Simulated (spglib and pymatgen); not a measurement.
Total pair distribution g(r) of the ideal crystal, all pairs weighted alike, broadened by a Gaussian of σ = 0.08 Å:

| r (Å) | g(r) |
|---|---|
| 1.2 | 0.00 |
| 1.3 | 0.05 |
| 1.4 | 0.69 |
| 1.5 | 2.74 |
| 1.6 | 3.29 |
| 1.7 | 1.09 |
| 1.8 | 0.09 |
| 1.9 | 0.07 |
| 2.0 | 0.31 |
| 2.1 | 0.32 |
| 2.2 | 0.07 |
| 2.3 | 0.06 |
| 2.4 | 0.24 |
| 2.5 | 0.37 |
| 2.6 | 1.56 |
| 2.7 | 3.59 |
| 2.8 | 2.84 |
| 2.9 | 1.48 |
| 3.0 | 0.57 |
| 3.1 | 0.07 |
| 3.2 | 0.00 |
| 3.3 | 0.00 |
| 3.4 | 0.07 |
| 3.5 | 0.54 |
| 3.6 | 1.03 |
| 3.7 | 1.23 |
| 3.8 | 1.90 |
| 3.9 | 2.72 |
| 4.0 | 2.25 |
| 4.1 | 1.27 |
| 4.2 | 0.49 |
| 4.3 | 0.39 |
| 4.4 | 0.55 |
| 4.5 | 0.77 |
| 4.6 | 1.14 |
| 4.7 | 0.56 |
| 4.8 | 0.18 |
| 4.9 | 0.31 |
| 5.0 | 0.58 |
| 5.1 | 1.57 |
| 5.2 | 2.23 |
| 5.3 | 2.03 |
| 5.4 | 1.44 |
| 5.5 | 0.66 |
| 5.6 | 0.63 |
| 5.7 | 1.22 |
| 5.8 | 0.89 |
| 5.9 | 0.64 |
| 6.0 | 1.01 |

**Question.** Which structure gives this pair distribution?
A) YCo3B2, P6/mmm (No. 191), a = b = 5.0329 Å, c = 2.9294 Å, α = β = 90.00°, γ = 120.00°
B) Y2CI2, P-3m1 (No. 164), a = b = 3.8782 Å, c = 11.0694 Å, α = β = 90.00°, γ = 120.00°
C) Y(BC)2, P4/mbm (No. 127), a = b = 5.3341 Å, c = 3.5866 Å, α = β = γ = 90.00°
D) Y(NiB)2, C2/c (No. 15), a = 8.3809 Å, b = 5.2743 Å, c = 6.8069 Å, α = γ = 90.00°, β = 126.95°

**Answer.** C, Y(BC)2, P4/mbm (No. 127), a = b = 5.3341 Å, c = 3.5866 Å, α = β = γ = 90.00°

Other candidates: Y(NiB)2, DFT-relaxed, Materials Project mp-1079994; Y2CI2, DFT-relaxed, Materials Project mp-1206803; YCo3B2, DFT-relaxed, Materials Project mp-5019.

Structure: Materials Project mp-1078866, relaxed with DFT. Worked out with spglib and pymatgen to 0.01 Å.
